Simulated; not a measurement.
Input (PBE/LANL2DZ): The .json file is the Basis Set Exchange's LANL2DZ.

Input for the program:
```yaml
crystal:
  periodic: [false, false, false]
  atoms:
    - {symbol: Al, position_ang: [-0.00000000, -0.00000000, -0.68384703]}
    - {symbol: F, position_ang: [0.00000000, 0.00000000, 0.98777904]}
basis:
  gaussian:
    orbitals: LANL2DZ.json
hamiltonian:
  xc: {name: PBE}
output: {forces: true}
```

Question: Predict the final energy.

Answer: -101.80773 Eh.
